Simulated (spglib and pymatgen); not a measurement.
```cif
data_Cd4O12Ti4
_chemical_formula_sum 'Ti4 Cd4 O12'
_space_group_name_H-M_alt 'Pnma'
_space_group_IT_number 62
_space_group_name_Hall '-P 2ac 2n'
_cell_length_a 5.48664
_cell_length_b 7.71809
_cell_length_c 5.36968
_cell_angle_alpha 90.000
_cell_angle_beta 90.000
_cell_angle_gamma 90.000
loop_
_atom_site_label
_atom_site_type_symbol
_atom_site_symmetry_multiplicity
_atom_site_Wyckoff_symbol
_atom_site_fract_x
_atom_site_fract_y
_atom_site_fract_z
_atom_site_occupancy
Ti1 Ti 4 b 0.00000 0.00000 0.50000 1
Cd1 Cd 4 c 0.03895 0.25000 0.99137 1
O1 O 8 d 0.20376 0.54670 0.20112 1
O2 O 4 c 0.47196 0.25000 0.08944 1
```

Question: Do the factor-group analysis of the Γ-point phonons.

Answer: Point group mmm, 20 atoms in the primitive cell, 60 modes. Γ = 7Ag + 5B1g + 7B2g + 5B3g + 8Au + 10B1u + 8B2u + 10B3u. Acoustic: B1u + B2u + B3u. IR active: 9B1u + 7B2u + 9B3u. Raman active: 7Ag + 5B1g + 7B2g + 5B3g. Silent: 8Au. (Labels as in phonopy's character tables, standard setting.)

Question: Which tensor components does the point group allow?

Answer: 
```
Item                                                                                    Value
------------------------  -------------------------------------------------------------------
Point group                                                                               mmm
Centre of inversion                                                                       yes
Chiral (Sohncke) group                                                                     no
Spontaneous polarisation                                                            forbidden
Dielectric tensor                                       3 independent; non-zero ε11, ε22, ε33
Piezoelectric tensor                                                                 all zero
Elastic tensor            9 independent; non-zero C11, C12, C13, C22, C23, C33, C44, C55, C66
```

(Cartesian frame: a along x, b in the xy plane; Voigt indices.)

Structure: Materials Project mp-14550, relaxed with DFT. (spglib and pymatgen; tolerance 0.01 Å.)
